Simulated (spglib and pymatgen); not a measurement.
Space group Fm-3m (No. 225); a = 11.7427 Å, b = 11.7427 Å, c = 11.7427 Å, α = 90.00°, β = 90.00°, γ = 90.00°

```json
[
 {"atom": "Cs", "site": "8c", "symmetry": "-43m", "x": "0.2500", "y": "0.2500", "z": "0.2500"},
 {"atom": "Na", "site": "4a", "symmetry": "m-3m", "x": "0.0000", "y": "0.0000", "z": "0.0000"},
 {"atom": "La", "site": "4b", "symmetry": "m-3m", "x": "0.5000", "y": "0.5000", "z": "0.5000"},
 {"atom": "Br", "site": "24e", "symmetry": "4m.m", "x": "0.0000", "y": "0.0000", "z": "0.2504"}
]
```

### Question
Treat the ions as point charges Cs +1, Na +1, La +3, Br -1: what are the Madelung potentials and the lattice sum per formula unit?

### Answer
Ewald energy -65.06 eV per Cs2NaLaBr6 (-6278 kJ/mol). Potentials: Cs (8c) -6.61 V, Na (4a) -10.86 V, La (4b) -19.50 V, Br (24e) 7.93 V (zero of potential: the cell average). This is the point-charge term alone, without repulsion, polarisation or covalency.

Structure: Materials Project mp-1079096, relaxed with DFT. (spglib and pymatgen; tolerance 0.01 Å.)
